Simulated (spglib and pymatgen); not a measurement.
Space group Cmcm (No. 63); a = 4.440 Å, b = 16.630 Å, c = 9.091 Å, α = 90.00°, β = 90.00°, γ = 90.00°

```json
[
 {"atom": "Nd", "site": "4c", "symmetry": "m2m", "x": "0.0000", "y": "0.2050", "z": "0.2500"},
 {"atom": "Nd", "site": "4a", "symmetry": "2/m..", "x": "0.0000", "y": "0.0000", "z": "0.0000"},
 {"atom": "Zn", "site": "8f", "symmetry": "m..", "x": "0.0000", "y": "0.1856", "z": "0.6099"},
 {"atom": "Zn", "site": "8f", "symmetry": "m..", "x": "0.0000", "y": "0.6591", "z": "0.0142"},
 {"atom": "Zn", "site": "4c", "symmetry": "m2m", "x": "0.0000", "y": "0.3907", "z": "0.2500"},
 {"atom": "Pb", "site": "4c", "symmetry": "m2m", "x": "0.0000", "y": "0.5536", "z": "0.2500"}
]
```

Q: Decompose the zone-centre vibrations into irreducible representations and say which are IR or Raman active.

A: Point group mmm, 16 atoms in the primitive cell, 48 modes. Γ = 7Ag + 5B1g + 2B2g + 7B3g + 3Au + 9B1u + 9B2u + 6B3u. Acoustic: B1u + B2u + B3u. IR active: 8B1u + 8B2u + 5B3u. Raman active: 7Ag + 5B1g + 2B2g + 7B3g. Silent: 3Au. (Labels as in phonopy's character tables, standard setting.)

Structure: Materials Project mp-1189707, relaxed with DFT. By spglib and pymatgen, symprec 0.01 Å.
